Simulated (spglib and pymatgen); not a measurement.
## SrEuSeS in R3m

Space group R3m, hexagonal axes (No. 160); a = b = 4.3257 Å, c = 21.2614 Å, α = β = 90.00°, γ = 120.00°

```
atom  site  symmetry       x       y       z
----  ----  --------  ------  ------  ------
Sr      3a        3m  0.0000  0.0000  0.4968
Eu      3a        3m  0.0000  0.0000  0.0033
Se      3a        3m  0.0000  0.0000  0.2520
S       3a        3m  0.0000  0.0000  0.7478
```

The cell is strained by +2 % along [010]; perpendicular directions and fractional coordinates are kept.

Task: What space group results, and how do the sites split?

Result: Monoclinic, point group m (order 2, from 6), Pearson symbol mS8. Sites in one of the equivalent settings:

Space group Cm (No. 8); a = 7.4923 Å, b = 4.4122 Å, c = 7.5143 Å, α = γ = 90.00°, β = 109.41°

```csv
atom,site,symmetry,x,y,z
Sr,2a,m,0.4968,0.0000,0.4905
Eu,2a,m,0.0033,0.0000,0.0100
Se,2a,m,0.2520,0.0000,0.7560
S,2a,m,0.2478,0.5000,0.2435
```

Structure: Materials Project mp-1218270, relaxed with DFT. Analysis: spglib and pymatgen, 0.01 Å.
